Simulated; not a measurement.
Spectroscopic constants of MgS+, multiplicity 2 (lowest of 2S+1 = 2, 4 at CCSD(T)/def2-TZVPP on PBE0 minima; our sources give no spin for the ground state, which may be another).

Seven points along R, fitted to fifth degree in 1/R; most abundant isotopes. In def2 and cc sets the state is the lowest found near the PBE0 minimum, followed along R.

The values were computed with Gaussian orbitals.

Q: What bond length and harmonic frequency does PBE/def2-TZVPP give?

A: r_e = 2.263 Å, ω_e = 456 cm⁻¹.

Q: What bond length and harmonic frequency does wB97X-V/def2-TZVPP give?

A: r_e = 2.232 Å, ω_e = 497 cm⁻¹.

Q: What bond length and harmonic frequency does wB97M-V/def2-TZVPP give?

A: r_e = 2.236 Å, ω_e = 489 cm⁻¹.
